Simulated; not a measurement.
Worked example: self-consistent single point of the (100) slab of MgSe (cut from a parent of space group no. 225; 8 atoms in the cell) in the unnamed code.

Computed with PBE (plane waves, PAW; the unnamed code).

```xyz
8
Lattice="3.8801 0.0000 0.0000 -3.8801 3.8801 0.0000 0.0000 0.0000 22.2309" Properties=species:S:1:pos:R:3 pbc="T T T"
Mg     0.0000     0.0000     9.7436
Mg    -1.9401     1.9401     7.0000
Mg     0.0000     0.0000    15.2309
Mg    -1.9401     1.9401    12.4873
Se     0.0000     0.0000     7.0000
Se    -1.9401     1.9401     9.7436
Se     0.0000     0.0000    12.4873
Se    -1.9401     1.9401    15.2309
```

Reference input (self-consistent single point, DFT, PBE, plane waves, default PAW files): basis.ecutwfc = 420 eV; kpoints.mp_grid.grid = 7 7 1; hamiltonian.xc = pbe; hamiltonian.pseudopotentials = {kind: paw} (the program's default PAW files); scf.occupations.method = fermi_dirac; scf.occupations.width = 0.02 eV. This run's input differs from it in these lines:

Input for the unnamed code:
```diff
@@ -17,3 +17,3 @@
 kpoints:
-  mp_grid: { grid: [7, 7, 1] }
+  mp_grid: { grid: [22, 22, 1] }
 hamiltonian:
```

Log, with long lists cut:

```
SCF iter   1: F=—  HF=-29580.722202 eV  |F-HF|=—  |Δ(HF+E_count)|=         —  Δρ=9.48e-4  dr2=6.42e-3  ethr=1.77e-3  ⟨swp⟩=8.7  Hψ=22635  notcnv=0  defer=22
all-band conjugate gradients solve this SCF's bands
preconditioner: auto → Resta (q_TF=auto, 2.245 Å⁻¹)
SCF iter   2: F=—  HF=-29580.722324 eV  |F-HF|=—  |Δ(HF+E_count)|=   1.22e-4  Δρ=4.68e-4  dr2=9.45e-4  ethr=6.17e-6  ⟨swp⟩=2.8  Hψ=7640  notcnv=0  defer=400
   [... lines left out ...]
iter 6 met the thresholds in force, and the SCF goes on: an eigenvalue changes by 21.22 meV, over its tolerance of 10.00 meV (output.eigenvalues, Limitations)
SCF iter   6: F=-29580.723178 eV  HF=-29580.723178 eV  |F-HF|=3.26e-7  |Δ(HF+E_count)|=   3.80e-8  Δρ=4.16e-6  dr2=6.52e-8  ethr=9.62e-11  ⟨swp⟩=15.7  Hψ=25717  notcnv=0
SCF iter   7: F=-29580.723178 eV  HF=-29580.723178 eV  |F-HF|=7.49e-9  |Δ(HF+E_count)|=   3.38e-7  Δρ=1.01e-6  dr2=3.69e-9  ethr=6.27e-11  ⟨swp⟩=7.5  Hψ=20716  notcnv=0
SCF 1 converged in 7 iterations: F = -29580.723178 eV  dr2 = 3.69e-9
an eigenvalue changed by more than its tolerance at an iteration that met the thresholds in force, so the SCF went on 1 time …
Free energy (F): -29580.723178 eV
Internal energy: -29580.723178 eV  (E = F + TS)
E sigma→0 (E₀):  -29580.723178 eV
Fermi energy:    2.210800 eV
--- Forces (eV/Å), atoms counted from 1 ---
  atom   1  Mg     0.00000000     0.00000000    -0.08125528
  atom   2  Mg     0.00000000     0.00000000     0.55979795
  atom   3  Mg    -0.00000000     0.00000000    -0.55979795
  atom   4  Mg     0.00000000     0.00000000     0.08125528
  atom   5  Se    -0.00000000     0.00000000    -0.52086089
  atom   6  Se     0.00000000     0.00000000    -0.04065944
  atom   7  Se     0.00000000     0.00000000     0.04065944
  atom   8  Se     0.00000000     0.00000000     0.52086089
--- Stress (GPa, compression-positive) ---
       -0.840542       0.000000       0.000000
        0.000000      -0.840542       0.000000
        0.000000       0.000000       0.006519
  P = ⅓ Tr σ = -0.5582 GPa (-5.582 kbar)
  The stress holds the Pulay correction. Without it, at fixed plane waves, as pw.x and ABINIT print it: P = -0.5614 GPa
```

The run converged in 7 iterations. Against the reference run the free energy stays essentially unchanged (within 1 meV/atom), the largest force hardly changes (0.561 to 0.560 eV/Å) and the gap on the mesh goes from 1.996 to 1.840 eV.

The starting cell has typed, rounded lattice constants, without a prior relaxation at this level. The slab is cut from that crystal, and its faces are unrelaxed. Its lattice was rescaled by up to half a per cent. Spin polarisation is off, though cut faces can carry moments; a gap of a slab can lie between surface states.

Cost on one core of a shared machine: roughly 60 s.
